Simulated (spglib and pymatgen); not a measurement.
Ti$_{2}$Re: a form to analyse

```
CELL_PARAMETERS angstrom
      4.37283     0.00000     0.00000
     -2.18642     3.78698     0.00000
      0.00000     0.00000     2.83705
ATOMIC_POSITIONS crystal
  Ti 0.66667 0.33333 0.70375
  Ti 0.33333 0.66667 0.29625
  Re 0.00000 0.00000 0.00000
```

### Question
Give the reciprocal lattice vectors (with 2π) and the volume of the Brillouin zone.

### Answer
rows in 1/Å:
```
1.4369  0.8296  0.0000
0.0000  1.6592  0.0000
0.0000  0.0000  2.2147
```

Zone volume 5.280 Å⁻³.

### Question
How many irreducible k-points remain of a Γ-centred 6×6×8 mesh, with time reversal?

### Answer
44 of 288.

### Question
Give a standard band path and its points in this reciprocal basis.

### Answer
One answer among several that fit: the path of Hinuma et al. (seekpath, lattice type hP2): Γ–M, M–K, K–Γ, Γ–A, A–L, L–H, H–A, L–M, H–K.

```csv
point,k1,k2,k3
Γ,0.0000,0.0000,0.0000
M,0.5000,0.0000,0.0000
K,0.3333,0.3333,0.0000
A,0.0000,0.0000,0.5000
L,0.5000,0.0000,0.5000
H,0.3333,0.3333,0.5000
```

Structure: Materials Project mp-1018125, relaxed with DFT. By spglib and pymatgen, symprec 0.01 Å.
